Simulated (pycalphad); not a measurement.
CALPHAD calculation (pycalphad, COST 507 light-alloy database (1999)), 1 atm. These are 1990s assessments: newer ones move some temperatures and phases. Amounts are mole fractions of atoms. Kinetics are ignored, which matters at the lower temperatures.

Q: Give the equilibrium state of Al-0.1941Li-0.29Mg (wt.%) at 360 K.

A: 
```
T = 360.00 K, P = 101325 Pa, N = 1 mol of atoms
G = -10668 J/mol, H = 1356 J/mol, S = 33.40 J/(mol K)  (SER reference)
chemical potentials (J/mol): Al -10364, Li -46293, Mg -21105
phase             fraction      x(Al)      x(Li)      x(Mg)
FCC_A1              0.9965     0.9909     0.0059     0.0032
ALLI                0.0035     0.5238     0.4761   1.04e-05
```

Database names, with the compositions (at.%) that they take in these runs: ALLI: Al 52 Li 48. FCC_A1 is fcc.
